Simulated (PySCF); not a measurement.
Gas-phase reaction: C₄H₁₀ (isobutane) + C₂H₂ (acetylene) → 3 C₂H₄

Method: PySCF energies plus ideal-gas RRHO corrections (1 bar). The comparison is the NASA 1993 polynomial table, which mixes measured and estimated data. † marks an energy on the PBE0/def2-TZVP geometry and frequencies; other levels use their own. MP2 freezes the core. 6-31G* has spherical d functions here. All species are closed-shell singlets. B3LYP is the form with VWN-RPA correlation. MP2 isn't extrapolated to the basis-set limit; its ΔH°(298 K) is 99.3 kJ in def2-SVP and 89.1 kJ in def2-TZVPP. The harmonic model lacks anharmonicity and excited electronic states, which grow with temperature; levels with a mode under 35 cm⁻¹ are left out. Internal rotation in C₄H₁₀ (isobutane) is treated as a harmonic vibration of one conformer, which makes the entropy rough.

ΔH° and ΔS° at 298 K: table 64 kJ, 162 J/K; B3LYP/6-31G* 49 kJ, 163 J/K; HF/def2-TZVP† 24 kJ, 164 J/K; MP2/def2-TZVPP† 89 kJ, 164 J/K; PBE0/def2-SVP† 75 kJ, 164 J/K; PBE0/def2-TZVP 63 kJ, 164 J/K.

With the heat capacities included, give log10 K at 500, 600, 1800, 2000, 2500 K for each.


```tsv
T (K)	table	B3LYP/6-31G*	HF/def2-TZVP†	MP2/def2-TZVPP†	PBE0/def2-SVP†	PBE0/def2-TZVP
500	1.6	3.3	6.0	-0.8	0.6	1.9
600	2.7	4.1	6.3	0.7	1.9	3.0
1800	5.8	6.3	7.1	5.2	5.6	5.9
2000	5.9	6.4	7.1	5.4	5.7	6.0
2500	6.1	6.4	7.0	5.6	5.9	6.2
```
Ten kJ in ΔG° is worth 1.04 decades in K at 500 K and 0.21 at 2500 K. Holding ΔH° and ΔS° at their 298 K values would give 7.1 (table), 7.5 (B3LYP/6-31G*), 8.1 (HF/def2-TZVP†) at 2500 K.
